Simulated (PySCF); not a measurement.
Gas-phase reaction: 2 HPO₂ = HPO₃ + H + PO

Computed with PySCF (xtb for GFN2) and rigid-rotor harmonic-oscillator thermochemistry at 1 bar. † marks an energy on the PBE0/def2-TZVP geometry and frequencies; other levels use their own. MP2 freezes the core. 6-31G* has spherical d functions here. Open shells (unrestricted): H (multiplicity 2), PO (multiplicity 2, electronic degeneracy 4); the rest are closed-shell singlets. GFN2 has no spin-polarisation term. Spin-orbit splitting is ignored; it lowers the true energy and changes the entropy of PO. B3LYP is the form with VWN-RPA correlation. HPO₂, HPO₃: computed as isolated molecules; such fragments, hydroxides, amides, oligomers or adducts are transient or little studied in the gas. MP2 isn't extrapolated to the basis-set limit; its ΔH°(298 K) is 386.6 kJ in def2-SVP and 386.9 kJ in def2-TZVPP. The harmonic model lacks anharmonicity and excited electronic states, which grow with temperature; levels with a mode under 35 cm⁻¹ are left out. Internal rotation in HPO₂, HPO₃ is treated as a harmonic vibration of one conformer, which makes the entropy rough.

```
level               ΔE electronic, kJ  ΔH°(298 K), kJ  ΔS°(298 K), J/K  ΔG°(1800 K), kJ
------------------  -----------------  --------------  ---------------  ---------------
B3LYP/6-31G*                      432             413               95              225
GFN2-xTB                          509             490               97              299
HF/6-31G*                         346             324               95              136
MP2/def2-SVP†                     406             387               95              201
MP2/def2-TZVPP†                   407             387               95              201
PBE/def2-SVP                      431             412               95              225
ωB97M-V/def2-TZVP†                441             422               95              236
```
ΔH° is lowest at HF/6-31G* and highest at GFN2-xTB. No reference value is set beside these.
